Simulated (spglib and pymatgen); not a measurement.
An unreduced description of a crystal follows.

```
CELL_PARAMETERS angstrom
     -2.99833    -2.42823     3.38694
     -0.71053    -5.60817     3.13242
      0.82050     0.20875     4.76709
ATOMIC_POSITIONS crystal
  Nd 0.12707 0.23400 0.17162
  Ni 0.46919 0.23400 0.48738
  Ni 0.12707 0.73400 0.67162
  Ni 0.62707 0.73400 0.67162
  Ni 0.78495 0.23400 0.85586
  Si 0.12707 0.73400 0.17162
```

### Question
What is the symmetry of this crystal? Give space group, standard cell and sites.

### Answer
Orthorhombic, point group mmm, Pearson symbol oS12; the primitive cell holds 6 atoms. Sites, in one of the equivalent choices of origin:

Space group Cmmm (No. 65); a = 5.134 Å, b = 8.210 Å, c = 3.926 Å, α = β = γ = 90.00°

```
atom  site  symmetry       x       y       z
----  ----  --------  ------  ------  ------
Nd      2a       mmm  0.0000  0.0000  0.0000
Si      2c       mmm  0.0000  0.5000  0.5000
Ni      4i       m2m  0.0000  0.3421  0.0000
Ni      4f     ..2/m  0.2500  0.2500  0.5000
```

Coordinates from mp-1070857 of the Materials Project (computed, not measured). (spglib and pymatgen; tolerance 0.01 Å.)
